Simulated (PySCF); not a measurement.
Ligands exchanged one at a time, Ge Br-OCH3. All species are isolated molecules in the gas phase. One relaxed conformer stands for each flexible species; it need not be the lowest. Strings in code marks are SMILES.

The HOMO–LUMO gap from two functionals at the same geometries (PBE0-D3(BJ)/def2-SVP), both in PySCF: PBE-D3(BJ)/def2-TZVP and PBE0-D3(BJ)/def2-TZVP. 

```
species                                                                                                   PBE-D3(BJ)/def2-TZVP (eV)  PBE0-D3(BJ)/def2-TZVP (eV)
--------------------------------------------------------------------------------------------------------  -------------------------  --------------------------
1 of 4 Br replaced by OCH3 (`[Br][Ge]([Br])([Br])[O]C` (C–O–Ge–Br torsion 60°))                                                4.03                        6.37
2 of 4 Br replaced by OCH3 (`C[O][Ge]([Br])([Br])[O]C` (C–O–Ge–Br torsion -179°, Br–Ge–O–C torsion 63°))                       4.51                        7.00
3 of 4 Br replaced by OCH3 (`C[O][Ge]([Br])([O]C)[O]C`)                                                                        5.16                        7.79
4 of 4 Br replaced by OCH3 (`C[O][Ge]([O]C)([O]C)[O]C`)                                                                        5.62                        8.32
```

Over these rows, drawn at random from the members with no instability flagged (it was tested for open shells, ions and some series alone), PBE minus PBE0-D3(BJ): mean -2.54 eV, from -2.70 eV to -2.34 eV.
